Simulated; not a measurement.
# Si in place of Ge at several sites of Ge(100) slab, H on the bottom face, dimerised (64 atoms): runs compared

At which site of Ge(100) slab, H on the bottom face, dimerised (64 atoms) does Si in place of Ge cost least, and what about the site decides it?

Computed with an electronic-structure code: Kohn-Sham DFT, LDA, PAW (set soft_1), plane waves.

## Step 1: The cell as built

The cell holds 64 atoms: 48 Ge and 16 H. Cell: a = 16.003 Å, b = 8.002 Å, c = 17.956 Å, α = 90.0°, β = 90.0°, γ = 90.0°. It derives from Ge (diamond-structure). Diamond-structure Ge (a = 5.658 Å), (100) slab of 6 atomic planes, 4 x 2 surface cells, H on the broken bonds of the bottom face, 10 Å of vacuum; top atoms paired into dimers, p(2x2) buckling; displaced by a Gaussian of 0.02 Å. Regions: slab, 48 atoms (48 Ge); hydrogen, 16 atoms (16 H). Vacuum lies along c.

Limits known from the start: The main run has no spin polarisation, so any moments at edges, vacancies or dangling bonds can't form in it. 24 of the 64 atoms are held fixed where they were built.

## Step 2: The reference run

The reference is a single point at the end of the relaxation.

Every defect cell starts from the geometry of this run and is relaxed in the fixed cell.

Its input, with most atom lines left out:

```yaml
crystal:
  lattice:
    - [16.00324, 0.0, 0.0]
    - [0.0, 8.00162, 0.0]
    - [0.0, 0.0, 17.95585]
  atoms:
    - { symbol: Ge, position: [0.12606, 0.25051, 0.32667] }
    - { symbol: Ge, position: [0.00075, 0.23668, 0.40234] }
    - { symbol: Ge, position: [0.00988, 0.48717, 0.47527] }
    - { symbol: Ge, position: [0.12237, 0.9985, 0.56322] }
    - { symbol: Ge, position: [0.10509, 0.25148, 0.64077] }
    - { symbol: Ge, position: [0.98637, 0.32913, 0.72467] }
    - { symbol: Ge, position: [0.12772, 0.74774, 0.32805] }
    [... atom lines 8 to 64 left out ...]
kpoints:
  mp_grid: { grid: [1, 2, 1] }
hamiltonian:
  xc: lda
  pseudopotentials: { kind: paw, paw: { folder: soft_1 }, xc_functional: pbe }
scf:
  occupations: { method: fermi_dirac, width: 0.025 }
output:
  forces: true
  populations: intrinsic
  dos:
    method: { smearing: { sigma: 0.1 } }
    de: 0.1
    projected:
      site_lists:
        Ge: [Ge]
        H: [H]
        slab: [0, 1, 2, 3, 4, 5, 6, 7, 8, 9, 10, 11, 12, 13, 14, 15, 16, 17, 18, 19, 20, 21, 22, 23, 24, 25, 26, 27, 28, 29, 30, 31, 32, 33, 34, 35, 36, 37, 38, 39, 40, 41, 42, 43, 44, 45, 46, 47]
        hydrogen: [48, 49, 50, 51, 52, 53, 54, 55, 56, 57, 58, 59, 60, 61, 62, 63]
  eigenvalues: true
  write_density: true
  write_potential: true
  volumetric_format: npy
  elf: true
```

* free energy per atom: -3165.4479 eV/atom
* r.m.s. force component: 0.2408 eV/Å

Filled and empty levels are parted by 0.457 eV on the run's k-points; the mesh holds the band edges only if they fold onto it, so the gap at this level can be narrower or closed, and states at the surface or the caps may set it.

## Step 3: The runs

Each row is one run, on 16 threads of Arm Neoverse V1, shared host. The free energy is the program's total, comparable only between runs with the same functional, potentials and atoms.

```
                                 run  atoms    outcome  ionic steps, all passes  free energy (eV)  time  host memory (GiB)
           Single point at the start     64  converged                        -       -202586.851  22 s                8.0
                          Relaxation     64  converged                        7       -202588.665  98 s                8.1
Single point at the relaxed geometry     64  converged                        -       -202588.665  37 s                8.1
       Si on a site of Ge, site Ge24     64  converged                        4       -198981.195  77 s                7.9
       Si on a site of Ge, site Ge27     64  converged                        3       -198981.596  63 s                7.9
       Si on a site of Ge, site Ge14     64  converged                        3       -198981.543  55 s                7.9
       Si on a site of Ge, site Ge23     64  converged                        3       -198981.486  59 s                7.9
       Si on a site of Ge, site Ge26     64  converged                        3       -198981.563  53 s                7.9
       Si on a site of Ge, site Ge42     64  converged                        4       -198981.404  77 s                7.9
```

In some runs the program notes that the exchange-correlation potential is rough where the density is thin.

The surroundings of site Ge27, the cheapest one, after relaxation, nearest first, numbered as they follow in the input and with coordinates relative to it.

```
atom      x      y      z  distance (Å)  bonds     Fx     Fy  Fz (eV/Å)
Si27  -0.01   0.00  -0.02          0.02      4   0.00   0.01       0.00
Ge26  -0.14  -1.97  -1.30          2.37      4   0.00  -0.02      -0.02
Ge22  -1.95   0.07   1.35          2.38      4   0.01  -0.01       0.01
Ge34   1.97   0.05   1.35          2.39      4  -0.02  -0.01       0.00
Ge32  -0.11   2.03  -1.27          2.40      4   0.00   0.02      -0.01
Ge36  -0.39   1.06   3.54          3.71      3  -0.01   0.00      -0.01
Ge25   1.85  -1.94  -2.68          3.79      4   0.01   0.25       0.58
Ge29   1.51  -1.90   2.95          3.82      4   0.00   0.02      -0.03
Ge31   1.86   2.07  -2.67          3.86      4   0.01   0.48       0.56
Ge35   1.77   1.96   2.83          3.87      4   0.02  -0.01       0.00
```

The column of bonds counts only the pairs Ge-Ge within 2.73 Å, Ge-H within 1.89 Å, Ge-Si within 2.83 Å; other neighbours, such as metal atoms beside each other in a compound, aren't counted, and periodic images can show an atom twice.

Atoms held fixed keep their forces.

## Step 4: The sites compared

All these cells hold the same atoms, so their energies can be compared with no chemical potential.

```
site  neighbours  mean distance (Å)  atoms within 6 Å  energy over the best site (eV)  before relaxation (eV)  gain on relaxing (eV)
Ge27         Ge4               2.43                41                            0.00                    0.00                   0.04
Ge26         Ge4               2.42                38                            0.03                    0.02                   0.02
Ge14         Ge4               2.44                35                            0.05                    0.03                   0.02
Ge23         Ge4               2.48                27                            0.11                    0.12                   0.04
Ge42         Ge3               2.45                26                            0.19                    0.21                   0.06
Ge24         Ge3               2.51                20                            0.40                    0.42                   0.06
```

Neighbours are those of the relaxed host within 2.73 Å (Ge-Ge), 1.89 Å (Ge-H); other pairs aren't counted.

## Step 5: Outcome

The cheapest site is Ge27 (4 neighbours, Ge4); the dearest, Ge24 (3 neighbours, Ge3), costs 0.40 eV more. By coordination the energies over the best site are 0.19 to 0.40 eV with 3 neighbours and 0.00 to 0.11 eV with 4 neighbours. Sites with the same first shell differ by up to 0.21 eV, from their geometry, farther neighbours or the strain of the held atoms. Relaxation gains 0.020 to 0.059 eV and leaves the best site the same.

**Limits.** Defects are neutral and interact with their images. Held atoms near a site can't respond, which biases energies and gains. Only 6 of the 48 Ge sites were tried; unless symmetry makes the others alike to these, a cheaper one may exist. The slab bears a dipole and has periodic images along its normal, so a spurious field crosses the vacuum. 24 atoms were held in place, and force statistics include the forces on them.

The DFT runs together took 9 min of wall time.

[Logs are printed without paths, hosts, clocks, repeated set-up lines and the standing remarks that a program may print on its own settings, such as how far it seeks lower states.]

[Hosts, paths, dates, database ids (printed as entryN), source tags and the programs' standing remarks are cut or masked in the printed files.]
